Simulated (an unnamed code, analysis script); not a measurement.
# FeBiO3: how near to magnetism

Wanted: E(M), the field that holds each moment, and the spin susceptibility of FeBiO3.

Main program and level: unnamed code; LDA with U = 4.5 eV on Fe d, PAW (harder files).

## Step 1: Starting point

It takes space group R-3m (No. 166, trigonal). Conventional cell: a = 5.569 Å, b = 5.569 Å, c = 6.893 Å, α = 90.00°, β = 90.00°, γ = 120.00°. Nearest to Fe lie 6 O at 1.98 Å. Nearest to Bi lie 12 O at 2.78 to 2.80 Å. O has 2 Fe at 1.98 Å and 4 Bi at 2.78 to 2.80 Å nearest. Farther neighbours and most contacts between anions are not listed.

Structure file:

```cif
data_structure
_symmetry_space_group_name_H-M 'R-3m:H'
_symmetry_Int_Tables_number 166
_cell_length_a 5.5694
_cell_length_b 5.5694
_cell_length_c 6.8927
_cell_angle_alpha 90.000
_cell_angle_beta 90.000
_cell_angle_gamma 120.000
_cell_volume 185.16
loop_
_atom_site_label
_atom_site_type_symbol
_atom_site_symmetry_multiplicity
_atom_site_Wyckoff_symbol
_atom_site_fract_x
_atom_site_fract_y
_atom_site_fract_z
_atom_site_occupancy
Fe1 Fe 3 b 0.33333 0.66667 0.16667 1
Bi1 Bi 3 a 0.00000 0.00000 0.00000 1
O1 O 9 e 0.00000 0.50000 0.00000 1
```

## Step 2: The collinear state

First a free collinear run, to see which state the typed moments lead to.

Input file input.yaml:

```yaml
crystal:
  lattice:
    - [2.7847143978, 1.6077556072, 2.2975621059]
    - [-2.7847143978, 1.6077556072, 2.2975621059]
    - [0.0, -3.2155112143, 2.2975621059]
  atoms:
    - { symbol: Fe, position: [0.5, 0.5, 0.5], spin: 4.0 }
    - { symbol: Bi, position: [0.0, 0.0, 0.0] }
    - { symbol: O, position: [0.0, 0.5, 0.5] }
    - { symbol: O, position: [0.5, 0.0, 0.5] }
    - { symbol: O, position: [0.5, 0.5, 0.0] }
magnetization:
  spin_polarized: true
kpoints:
  mp_grid: { grid: [5, 5, 5] }
hamiltonian:
  xc: lda
  pseudopotentials: { kind: paw, source: dft }
  hubbard: { sites: [{ species: Fe, l: d, u_eff: 4.5 }] }
scf:
  occupations: { method: fermi_dirac, width: 0.02 }
  max_iter: 120
  convergence: { dr2_threshold: 1.0e-08 }
```

Started as:

```bash
dft run input.yaml --threads 1 --pin off --max-ram 2048MiB --backend cpu --events-out ev --progress --plain --runs-dir out
```

Numbers of over 12 decimals in the logs are rounded to 6 here.

Log:

```text
Fe: projections on atomic orbitals take those of the free atom [Ne] 3s2 3p6 3d6 4s2, of charge +0.00 (hamiltonian.pseudopotentials.projection_atoms); the dataset's partial waves leave at most 2.1e-9 of an orbital's norm unspanned inside its sphere
Bi: projections on atomic orbitals take those of the free atom [Kr 4d10 4f14] 5s2 5p6 5d10 6s2 6p3, of charge +0.00 (hamiltonian.pseudopotentials.projection_atoms); the dataset's partial waves leave at most 6.1e-6 of an orbital's norm unspanned inside its sphere
O: projections on atomic orbitals take those of the free atom [He] 2s2 2p4, of charge +0.00 (hamiltonian.pseudopotentials.projection_atoms); the dataset's partial waves leave at most 3.8e-11 of an orbital's norm unspanned inside its sphere
Engine: dft, aarch64-unknown-linux-gnu
Pseudopotentials: kind: paw
Pseudopotential: Fe, paw, valence charge 16, recommended cutoff 844 eV (normal), Fe.paw
Pseudopotential: Bi, paw, valence charge 23, recommended cutoff 500 eV (normal), Bi.paw
Pseudopotential: O, paw, valence charge 6, recommended cutoff 930 eV (normal), O.paw
Functional definition: SPW92
  exchange = slater_x
  correlation = pw_c
Crystal: 5 atoms, lattice volume = 61.719 Å³
Basis set: ecut = 930 eV, 3923 PW (Γ)
Bands: 37, of which v1, the nominal top of the filled ones, is band 29 counted from 1 (28 counted from 0)
Symmetry: 12 space group operations
Space group: R-3m (ITA 166), of the structure as read, at distance tolerance 4.0e-5 Å
Magnetic group: BNS 166.97 (UNI 1327), of the structure as read, at distance tolerance 4.0e-5 Å
k-points: 19 of 125
Non-local potential: Fe, projectors of the file, l = 0: 3, l = 1: 3, l = 2: 3, l = 3: 2
Non-local potential: Bi, projectors of the file, l = 0: 3, l = 1: 3, l = 2: 3, l = 3: 2
Non-local potential: O, projectors of the file, l = 0: 2, l = 1: 2, l = 2: 1
PAW form: soft (Blöchl's): semilocal exchange-correlation on the pseudo side does not see the compensation charge
PAW frozen core: Fe, regenerated for the run's functional, and the local potential with it (the file was generated under x = pbe(κ = 0.804, μ = 0.219515), c = pbe(β = 0.066725))
PAW frozen core: Bi, regenerated for the run's functional, and the local potential with it (the file was generated under x = pbe(κ = 0.804, μ = 0.219515), c = pbe(β = 0.066725))
PAW frozen core: O, regenerated for the run's functional, and the local potential with it (the file was generated under x = pbe(κ = 0.804, μ = 0.219515), c = pbe(β = 0.066725))
PAW one-centre angular grid: Fe, 590 points (default); XC on 64 Gauss nodes
PAW one-centre angular grid: Bi, 590 points (default); XC on 64 Gauss nodes
PAW one-centre angular grid: O, 110 points (default); XC on 64 Gauss nodes
Initial density: superposition of atomic densities (chi_scale 0.1, normalization cell, long waves kept (reshape's long-wave potential 0.01 eV rms))
Starting moments: Σ|m| = 4 μB on 1 of 5 sites
Initial wavefunctions: pseudopotential atomic-orbital guess
Functional: x = slater, c = lda
SCF iter   1: F=—  HF=-21843.688864 eV  |F-HF|=—  |Δ(HF+E_count)|=         —  Δρ=7.38e-2 (↑3.90e-2 ↓7.38e-2)  dr2=6.78e0  dr2_m=5.01e-1  M=4.168 μB ∫|m|=4.168 μB  β_m=0.30  ethr=3.10e-3  ⟨swp⟩=5.8  Hψ=5012  notcnv=0
preconditioner: auto → Kerker (q_TF=auto, 2.692 Å⁻¹)  [metal: Δε(μ)=0.011 eV  Ē_g=16.378 eV  σ=0.020 eV  W_gap=0.14  n_scr=18 (ndim 8)  ℏωp=30.3 eV  f_vac=0.000  D(μ)=3.87/eV (n_scr^D=32)]
spin=Collinear: Kerker preconditioning applied to the charge; magnetization (m = ρ↑ − ρ↓) channel mixes plain (no charge-response kernel on spin).
SCF iter   2: F=—  HF=-21842.902256 eV  |F-HF|=—  |Δ(HF+E_count)|=   7.87e-1  Δρ=3.54e-2 (↑3.54e-2 ↓2.73e-2)  dr2=1.17e0  dr2_m=3.32e-1  M=4.705 μB ∫|m|=4.705 μB  β_m=1.00  ethr=3.10e-3  ⟨swp⟩=2.7  Hψ=2942  notcnv=0  defer=90
SCF iter   3: F=—  HF=-21842.866144 eV  |F-HF|=—  |Δ(HF+E_count)|=   3.61e-2  Δρ=1.65e-2 (↑1.65e-2 ↓1.44e-2)  dr2=6.36e-1  dr2_m=8.98e-3  M=4.767 μB ∫|m|=4.767 μB  β_m=1.00  ethr=2.06e-3  ⟨swp⟩=2.1  Hψ=1737  notcnv=0  defer=85
SCF iter   4: F=—  HF=-21842.747702 eV  |F-HF|=—  |Δ(HF+E_count)|=   1.18e-1  Δρ=1.21e-2 (↑1.06e-2 ↓1.21e-2)  dr2=2.40e-1  dr2_m=1.52e-3  M=4.705 μB ∫|m|=4.705 μB  β_m=0.30  ethr=1.12e-3  ⟨swp⟩=2.3  Hψ=2366  notcnv=0  defer=85
SCF iter   5: F=—  HF=-21842.775677 eV  |F-HF|=—  |Δ(HF+E_count)|=   2.80e-2  Δρ=1.72e-2 (↑5.64e-3 ↓1.72e-2)  dr2=1.94e-1  dr2_m=4.38e-2  M=4.911 μB ∫|m|=4.911 μB  β_m=1.00  ethr=4.21e-4  ⟨swp⟩=2.7  Hψ=2620  notcnv=0  defer=82
SCF iter   6: F=—  HF=-21842.774624 eV  |F-HF|=—  |Δ(HF+E_count)|=   1.05e-3  Δρ=5.72e-3 (↑5.72e-3 ↓5.22e-3)  dr2=5.87e-2  dr2_m=2.80e-3  M=4.981 μB ∫|m|=4.981 μB  β_m=1.00  ethr=3.40e-4  ⟨swp⟩=2.0  Hψ=1839  notcnv=0  defer=82
SCF iter   7: F=—  HF=-21842.790289 eV  |F-HF|=—  |Δ(HF+E_count)|=   1.57e-2  Δρ=2.61e-3 (↑2.61e-3 ↓2.13e-3)  dr2=1.34e-2  dr2_m=1.63e-4  M=4.977 μB ∫|m|=4.977 μB  β_m=0.30  ethr=1.03e-4  ⟨swp⟩=2.1  Hψ=1903  notcnv=0  defer=82
Mixer restart at iter 7: flushing history
spin-set hold released at iteration 7 (site moments contracting): the magnetisation degrees of freedom join the quasi-Newton model from the next iteration; the mixer history was flushed
SCF iter   8: F=—  HF=-21842.802847 eV  |F-HF|=—  |Δ(HF+E_count)|=   1.26e-2  Δρ=1.84e-3 (↑1.84e-3 ↓1.43e-3)  dr2=4.41e-3  dr2_m=3.33e-4  M=4.987 μB ∫|m|=4.987 μB  β_m=0.65  ethr=2.34e-5  ⟨swp⟩=1.8  Hψ=1513  notcnv=0  defer=82
SCF iter   9: F=—  HF=-21842.818186 eV  |F-HF|=—  |Δ(HF+E_count)|=   1.53e-2  Δρ=1.77e-3 (↑1.18e-3 ↓1.77e-3)  dr2=5.07e-3  dr2_m=1.00e-4  M=4.992 μB ∫|m|=4.992 μB  β_m=0.55  ethr=7.74e-6  ⟨swp⟩=2.5  Hψ=2592  notcnv=0  defer=82
SCF iter  10: F=—  HF=-21842.817118 eV  |F-HF|=—  |Δ(HF+E_count)|=   1.07e-3  Δρ=5.09e-4 (↑5.09e-4 ↓5.02e-4)  dr2=9.09e-5  dr2_m=9.26e-5  M=4.997 μB ∫|m|=4.997 μB  β_m=0.77  ethr=7.74e-6  ⟨swp⟩=2.1  Hψ=2449  notcnv=0  defer=82
SCF iter  11: F=—  HF=-21842.817183 eV  |F-HF|=—  |Δ(HF+E_count)|=   6.51e-5  Δρ=2.31e-4 (↑7.99e-5 ↓2.31e-4)  dr2=2.49e-5  dr2_m=6.57e-6  M=4.996 μB ∫|m|=4.996 μB  β_m=0.79  ethr=1.60e-7  ⟨swp⟩=2.0  Hψ=2250  notcnv=0  defer=82
SCF iter  12: F=—  HF=-21842.817185 eV  |F-HF|=—  |Δ(HF+E_count)|=   1.75e-6  Δρ=1.19e-4 (↑1.19e-4 ↓4.99e-5)  dr2=1.23e-5  dr2_m=2.15e-6  M=4.996 μB ∫|m|=4.996 μB  β_m=0.79  ethr=4.37e-8  ⟨swp⟩=2.0  Hψ=1914  notcnv=0  defer=82
SCF iter  13: F=—  HF=-21842.817184 eV  |F-HF|=—  |Δ(HF+E_count)|=   1.26e-6  Δρ=3.73e-5 (↑8.97e-6 ↓3.73e-5)  dr2=9.06e-7  dr2_m=1.95e-7  M=4.996 μB ∫|m|=4.996 μB  β_m=0.89  ethr=2.15e-8  ⟨swp⟩=2.2  Hψ=1798  notcnv=0  defer=82
SCF iter  14: F=—  HF=-21842.817184 eV  |F-HF|=—  |Δ(HF+E_count)|=   1.32e-7  Δρ=3.87e-6 (↑3.56e-6 ↓3.87e-6)  dr2=2.11e-8  dr2_m=1.55e-9  M=4.996 μB ∫|m|=4.996 μB  β_m=0.95  ethr=1.59e-9  ⟨swp⟩=2.5  Hψ=2009  notcnv=0  defer=82
SCF iter  15: F=-21842.817184 eV  HF=-21842.817184 eV  |F-HF|=5.09e-11  |Δ(HF+E_count)|=  4.95e-10  Δρ=8.04e-7 (↑7.85e-7 ↓8.04e-7)  dr2=7.97e-10  dr2_m=1.18e-10  M=4.996 μB ∫|m|=4.996 μB  ethr=1.75e-11  ⟨swp⟩=3.0  Hψ=2696  notcnv=0
SCF 1 converged in 15 iterations: F = -21842.817184 eV  dr2 = 7.97e-10
  greatest PAW one-centre occupation: 1.000 electrons in one spin orbital (limit 2), on the Bi atom at site 1 (counted from 0), in its partial waves of l = 0
SCF converged after 15 iterations
Magnetization: 4.9963 μB (30.9981 up, 26.0019 down)
Absolute magnetization: 4.9965 μB (∫|ρ↑−ρ↓|, with the PAW one-centre terms)
Spin contamination: 0.0099 ħ² per cell (⟨S²⟩ above its minimum at these occupations)
Per-site moments (μB) at R_I (Å): [(3.924927, 0.815100), (0.018693, 1.148695), (0.197616, 0.815100), (0.197616, 0.815100), (0.197616, 0.815100)]
Free energy (F): -21842.817184 eV
Harris-Foulkes:  -21842.817184 eV  (|F-HF|=5.09e-11)
Internal energy: -21842.814261 eV  (E = F + TS)
E sigma→0 (E₀):  -21842.815722 eV
Entropy (-TS):   -0.002923 eV (-0.585 meV/atom)
Fermi energy:    13.086870 eV
--- Per-component energies (eV) ---
  E_band       = -1105.672211
  E_kinetic    = 1898.207656
  E_local      = -9363.849087  (includes V_loc(G=0)·N_el)
  E_nonlocal   = 2266.830737
  E_hartree    = 3054.332073
  E_xc         = -1152.170488
  E_vxc        = -806.011525  (∫ρ·V_xc dr)
  E_hubbard    = 1.558876  (on-site DFT+U / exact-exchange correction)
  E_vhub       = -9.937234  (the Hubbard potential's part of the band-sum identity)
  E_paw        = -11649.157519  (= ΣΔE_a)
  E_vpaw       = -1199.578593  (= ΣTr[D̂ρ^β])
  E_aug_tail   = 0.000052  (compensation charges beyond the density's cutoff)
  E_ewald      = -6899.955688
  E_core_change = 1.389126  (= ΣΔE_core)
  E_smearing   = -0.002923  (= −TS)
  E_closure    = 0.000000  (closes the sum)
  Σ components = -21842.817184   (vs F -21842.817184, Δ=0.00e0)
Occupation matrices written to <dir>
```

Elapsed: 17 s, on 1 thread of Arm Neoverse V2, shared host; peak memory 0.61 GiB.

Spin moment in the atom's sphere by atom:

```tsv
atom	spin moment in the atom's sphere (μB)
Fe1	3.92
Bi2	0.02
O3	0.20
O4	0.20
O5	0.20
```

Tables count atoms from 1; parts of the log count from 0.

The run ends ferromagnetic, with a net moment of 5.00 μB a cell. With one Fe atom carrying the moment, parallel order of its images is forced by the cell, not found.

## Step 3: Without spin

The state without spin is the zero of E(M).

input.yaml, the sections that differ from step 2:

```yaml
crystal:
  lattice:
    - [2.7847143978, 1.6077556072, 2.2975621059]
    - [-2.7847143978, 1.6077556072, 2.2975621059]
    - [0.0, -3.2155112143, 2.2975621059]
  atoms:
    - { symbol: Fe, position: [0.5, 0.5, 0.5] }
    - { symbol: Bi, position: [0.0, 0.0, 0.0] }
    - { symbol: O, position: [0.0, 0.5, 0.5] }
    - { symbol: O, position: [0.5, 0.0, 0.5] }
    - { symbol: O, position: [0.5, 0.5, 0.0] }
basis:
  ecutwfc: 930.0
output:
  eigenvalues: true
# kpoints, hamiltonian, scf: as in step 2
# magnetization: removed
```

Log:

```text
[...]
Crystal: 5 atoms, lattice volume = 61.719 Å³
Basis set: ecut = 930 eV, 3923 PW (Γ)
Bands: 35, of which v1, the nominal top of the filled ones, is band 29 counted from 1 (28 counted from 0)
[... 1 set-up line left out ...]
[...]
k-points: 19 of 125
[...]
SCF iter   1: F=—  HF=-21845.743177 eV  |F-HF|=—  |Δ(HF+E_count)|=         —  Δρ=3.17e-1  dr2=7.13e1  ethr=3.10e-3  ⟨swp⟩=5.1  Hψ=2348  notcnv=0
[...]
SCF iter  16: F=-21841.198875 eV  HF=-21841.198875 eV  |F-HF|=1.13e-10  |Δ(HF+E_count)|=   1.14e-8  Δρ=2.53e-6  dr2=2.43e-9  ethr=1.75e-11  ⟨swp⟩=10.0  Hψ=2308  notcnv=0
SCF 1 converged in 16 iterations: F = -21841.198875 eV  dr2 = 2.43e-9
[...]
SCF converged after 16 iterations
Free energy (F): -21841.198875 eV
[...]
Internal energy: -21841.191783 eV  (E = F + TS)
E sigma→0 (E₀):  -21841.195329 eV
Entropy (-TS):   -0.007092 eV (-1.418 meV/atom)
Fermi energy:    11.594048 eV
[...]
--- Band table (eV; the first three rows and the last of 19) ---
  k-point 0: bands = [... 25 lower, 9.9399, 10.1684, 10.2248, 10.2248, 13.4690, 13.4690, 16.4610, 16.5731, ... 2 higher]
  k-point 1: bands = [... 25 lower, 10.1428, 10.2198, 10.8224, 10.8515, 13.4703, 14.1571, 14.9378, 16.0711, ... 2 higher]
  k-point 2: bands = [... 25 lower, 10.2969, 10.3678, 11.3715, 11.4015, 12.7956, 13.4723, 14.8686, 15.4309, ... 2 higher]
  k-point 18: bands = [... 25 lower, 10.8916, 11.0796, 11.1463, 11.1619, 15.4849, 16.0289, 16.0945, 16.2066, ... 2 higher]
Occupation matrices written to <dir>
```

Run time: 9.5 s. Hardware: 1 thread; peak memory 0.47 GiB.

The free collinear run lies 1618 meV below it.

## Step 4: Total moment fixed at 0.722 μB

Two Fermi levels, one a spin, hold the total moment exactly, which reaches states that a free run would leave.

input.yaml, the sections that differ from step 3:

```yaml
crystal:
  lattice:
    - [2.7847143978, 1.6077556072, 2.2975621059]
    - [-2.7847143978, 1.6077556072, 2.2975621059]
    - [0.0, -3.2155112143, 2.2975621059]
  atoms:
    - { symbol: Fe, position: [0.5, 0.5, 0.5], spin: 0.722 }
    - { symbol: Bi, position: [0.0, 0.0, 0.0] }
    - { symbol: O, position: [0.0, 0.5, 0.5] }
    - { symbol: O, position: [0.5, 0.0, 0.5] }
    - { symbol: O, position: [0.5, 0.5, 0.0] }
magnetization:
  spin_polarized: true
  initial_magnetization: 0.722
  spin_locking: { lock_magnetization: hard }
# kpoints, hamiltonian, scf, basis: as in step 3
# output: removed
```

Log:

```text
Fe: projections on atomic orbitals take those of the free atom [Ne] 3s2 3p6 3d6 4s2, of charge +0.00 (hamiltonian.pseudopotentials.projection_atoms); the dataset's partial waves leave at most 2.1e-9 of an orbital's norm unspanned inside its sphere
Bi: projections on atomic orbitals take those of the free atom [Kr 4d10 4f14] 5s2 5p6 5d10 6s2 6p3, of charge +0.00 (hamiltonian.pseudopotentials.projection_atoms); the dataset's partial waves leave at most 6.1e-6 of an orbital's norm unspanned inside its sphere
O: projections on atomic orbitals take those of the free atom [He] 2s2 2p4, of charge +0.00 (hamiltonian.pseudopotentials.projection_atoms); the dataset's partial waves leave at most 3.8e-11 of an orbital's norm unspanned inside its sphere
[... 8 set-up lines left out ...]
Crystal: 5 atoms, lattice volume = 61.719 Å³
Basis set: ecut = 930 eV, 3923 PW (Γ)
Bands: 35, of which v1, the nominal top of the filled ones, is band 29 counted from 1 (28 counted from 0)
[... 2 set-up lines left out ...]
Magnetic group: BNS 166.97 (UNI 1327), of the structure as read, at distance tolerance 4.0e-5 Å
k-points: 19 of 125
[... 11 set-up lines left out ...]
[...]
SCF iter   8: F=—  HF=-21841.336133 eV  |F-HF|=—  |Δ(HF+E_count)|=   6.21e-2  Δρ=1.05e-2 (↑2.64e-3 ↓1.05e-2)  dr2=2.96e-2  dr2_m=1.71e-2  M=0.722 μB ∫|m|=0.769 μB  β_m=0.94  ethr=9.87e-5  ⟨swp⟩=2.0  Hψ=1550  notcnv=0  defer=38
SCF iter   9: F=—  HF=-21841.300008 eV  |F-HF|=—  |Δ(HF+E_count)|=   3.61e-2  Δρ=6.50e-3 (↑1.76e-3 ↓6.50e-3)  dr2=3.47e-2  dr2_m=4.09e-3  M=0.722 μB ∫|m|=0.770 μB  β_m=0.97  ethr=5.19e-5  ⟨swp⟩=2.6  Hψ=2225  notcnv=0  defer=38
SCF iter  10: F=—  HF=-21841.293979 eV  |F-HF|=—  |Δ(HF+E_count)|=   6.03e-3  Δρ=4.30e-3 (↑9.89e-4 ↓4.30e-3)  dr2=1.30e-2  dr2_m=2.71e-3  M=0.722 μB ∫|m|=0.765 μB  β_m=0.99  ethr=5.19e-5  ⟨swp⟩=2.0  Hψ=1715  notcnv=0  defer=38
[...]
SCF 1 converged in 24 iterations: F = -21841.293467 eV  dr2 = 4.03e-10
[...]
Following the negative reading down, search 1: the free energy F (with its fill's electron-count term) along its direction. At the converged state itself: F - F(close) = -1.091e-11 eV
  point 1 (+, 4.0e-4 eV away): F - F(close) = -6.183e-4 eV
  point 2 (+, 1.6e-3 eV away): F - F(close) = -2.828e-3 eV
  point 3 (+, 6.4e-3 eV away): F - F(close) = -1.341e-2 eV
  point 4 (+, 2.6e-2 eV away): F - F(close) = -5.043e-2 eV
  point 5 (+, 1.0e-1 eV away): F - F(close) = -1.724e-1 eV
  point 6 (+, 4.1e-1 eV away): F - F(close) = -2.863e-1 eV
  point 7 (+, 1.6e0 eV away): F - F(close) = -1.912e-1 eV
  point 8 (-, 2.6e-2 eV away): F - F(close) = -2.093e-2 eV
  point 9 (-, 1.0e-1 eV away): F - F(close) = -3.126e-2 eV
  point 10 (-, 4.1e-1 eV away): F - F(close) = +1.544e-2 eV
[...]
Starting moments: Σ|m| = 0.722 μB on 1 of 5 sites; this step starts from the density that it was given
[...]
spin=Collinear: Kerker preconditioning applied to the charge; magnetization (m = ρ↑ − ρ↓) channel mixes plain (no charge-response kernel on spin).
[...]
spin=Collinear: Resta preconditioning applied to the charge; magnetization (m = ρ↑ − ρ↓) channel mixes plain (no charge-response kernel on spin).
[...]
spin=Collinear: Resta preconditioning applied to the charge; magnetization (m = ρ↑ − ρ↓) channel mixes plain (no charge-response kernel on spin).
[...]
spin=Collinear: Kerker preconditioning applied to the charge; magnetization (m = ρ↑ − ρ↓) channel mixes plain (no charge-response kernel on spin).
[...]
SCF 2 converged in 9 iterations: F = -21841.755114 eV  dr2 = 8.66e-11
The result is that of the SCF that stage 1 started: 0.46 eV lower in free energy than the state whose close was followed first; 54 iterations were spent on what was left
[...]
spin=Collinear: Resta preconditioning applied to the charge; magnetization (m = ρ↑ − ρ↓) channel mixes plain (no charge-response kernel on spin).
[...]
an SCF along what the orbitals of the run's state read of its open shells (or to have them read: on a GPU, or by another smearing), with the run's symmetry operations kept, reached no lower state that the run goes on to. This is no proof of a minimum
Symmetry: 4 space group operations
k-points: 39 of 125
[...]
spin=Collinear: Resta preconditioning applied to the charge; magnetization (m = ρ↑ − ρ↓) channel mixes plain (no charge-response kernel on spin).
[...]
```

The job ended after 5.5 min (1 thread; peak memory 1.5 GiB).

The run was cut off at the time left to it in the session, and no result is taken from it.

## Step 5: Total moment fixed at 1.443 μB

input.yaml, as its differences from that of step 4:

```diff
@@ -6,3 +6,3 @@
   atoms:
-    - { symbol: Fe, position: [0.5, 0.5, 0.5], spin: 0.722 }
+    - { symbol: Fe, position: [0.5, 0.5, 0.5], spin: 1.443 }
     - { symbol: Bi, position: [0.0, 0.0, 0.0] }
@@ -13,3 +13,3 @@
   spin_polarized: true
-  initial_magnetization: 0.722
+  initial_magnetization: 1.443
   spin_locking: { lock_magnetization: hard }
```

Log:

```text
Fe: projections on atomic orbitals take those of the free atom [Ne] 3s2 3p6 3d6 4s2, of charge +0.00 (hamiltonian.pseudopotentials.projection_atoms); the dataset's partial waves leave at most 2.1e-9 of an orbital's norm unspanned inside its sphere
Bi: projections on atomic orbitals take those of the free atom [Kr 4d10 4f14] 5s2 5p6 5d10 6s2 6p3, of charge +0.00 (hamiltonian.pseudopotentials.projection_atoms); the dataset's partial waves leave at most 6.1e-6 of an orbital's norm unspanned inside its sphere
[...]
spin=Collinear: Kerker preconditioning applied to the charge; magnetization (m = ρ↑ − ρ↓) channel mixes plain (no charge-response kernel on spin).
[...]
SCF 2 converged in 12 iterations: F = -21841.894256 eV  dr2 = 3.73e-10
The result is that of the SCF that stage 1 started: 0.63 eV lower in free energy than the state whose close was followed first; 24 iterations were spent on what was left
[... 1 set-up line left out ...]
k-points: 39 of 125
[...]
spin=Collinear: Kerker preconditioning applied to the charge; magnetization (m = ρ↑ − ρ↓) channel mixes plain (no charge-response kernel on spin).
[...]
```

The job ended after 5.5 min (1 thread; peak memory 1.4 GiB).

The run was cut off at the time left to it in the session, and no result is taken from it.

## Step 6: Side runs that gave no result

| changed | outcome |
| --- | --- |
| basis.ecutwfc; scf.occupations.method; scf.occupations.width | cut off at the time limit |
| ecutwfc | refused or stopped by the program |

[Logs and program files are shortened in this print: banners, set-up blocks, solver, clock and traceback lines can be left out without a mark of their own.]

[Logs are printed without paths, hosts, clocks, repeated set-up lines and the standing remarks that a program may print on its own settings, such as how far it seeks lower states.]

[Hosts, paths, dates, database ids (printed as entryN), source tags and the programs' standing remarks are cut or masked in the printed files.]
